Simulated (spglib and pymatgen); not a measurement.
**NdAlRh: one structure**

Space group Pnma (No. 62); a = 7.018 Å, b = 4.263 Å, c = 8.123 Å, α = β = γ = 90.00°

| atom | site | symmetry | x | y | z |
|---|---|---|---|---|---|
| Nd | 4c | .m. | 0.0375 | 0.2500 | 0.6811 |
| Al | 4c | .m. | 0.1327 | 0.2500 | 0.0594 |
| Rh | 4c | .m. | 0.2718 | 0.2500 | 0.3838 |

**Question.** Compute the powder pattern for Ag Kα radiation (λ = 0.560885 Å).

**Answer.** Simulated powder pattern, Ag Kα, λ = 0.560885 Å (kinematic, ideal powder, no thermal factors, no anomalous dispersion; the 30 strongest lines at most, above 1 %, up to 2θ = 30°):

| 2θ (°) | I/Imax (%) | hkl |
|---|---|---|
| 6.05 | 6.9 | (101) |
| 7.92 | 8.0 | (002) |
| 8.52 | 8.6 | (011) |
| 9.15 | 14 | (102) |
| 9.68 | 30 | (111) |
| 9.99 | 12 | (201) |
| 11.87 | 59 | (112) |
| 12.13 | 15 | (202) |
| 12.53 | 100 | (211) |
| 12.75 | 25 | (103) |
| 14.10 | 24 | (013) |
| 14.33 | 9.7 | (301) |
| 14.83 | 19 | (113) |
| 15.12 | 34 | (020) |
| 15.90 | 24 | (302) |
| 18.19 | 14 | (114) |
| 18.23 | 7.6 | (303) |
| 19.43 | 8.1 | (222) |
| 19.82 | 15 | (123) |
| 19.91 | 11 | (410) |
| 22.01 | 19 | (322) |
| 22.41 | 11 | (314) |
| 23.22 | 7.1 | (215) |
| 23.77 | 6.9 | (323) |
| 24.58 | 7.6 | (132) |
| 24.62 | 8.0 | (511) |
| 24.91 | 14 | (231) |
| 25.44 | 10 | (315) |
| 27.12 | 8.6 | (513) |
| 29.91 | 8.0 | (226)+(612) |

Structure: Materials Project mp-1209843, relaxed with DFT. (spglib and pymatgen; tolerance 0.01 Å.)
